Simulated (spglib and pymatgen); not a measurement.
Space group P-62m (No. 189); a = 7.788 Å, b = 7.788 Å, c = 3.774 Å, α = 90.00°, β = 90.00°, γ = 120.00°

```json
[
 {"atom": "Dy", "site": "3g", "symmetry": "m2m", "x": "0.4024", "y": "0.4024", "z": "0.5000"},
 {"atom": "Tl", "site": "3f", "symmetry": "m2m", "x": "0.0000", "y": "0.2679", "z": "0.0000"},
 {"atom": "Pd", "site": "2c", "symmetry": "-6..", "x": "0.3333", "y": "0.6667", "z": "0.0000"},
 {"atom": "Pd", "site": "1b", "symmetry": "-62m", "x": "0.0000", "y": "0.0000", "z": "0.5000"}
]
```

Task: Describe the stacking of atomic layers parallel to (001) and the surface mesh of an ideal cut.

Result: Surface mesh 7.788 Å × 7.788 Å, angle 120.0°, area 52.52 Å². The stacking repeats (up to a lateral shift) every 3.774 Å. Layers (atoms within 0.1 Å grouped), per mesh:

```tsv
layer	height (Å)	atoms	gap to next (Å)
1	0.00	Dy3 Pd	1.89
2	1.89	Pd2 Tl3	1.89
```

Structure: Materials Project mp-11373, relaxed with DFT. Worked out with spglib and pymatgen to 0.01 Å.
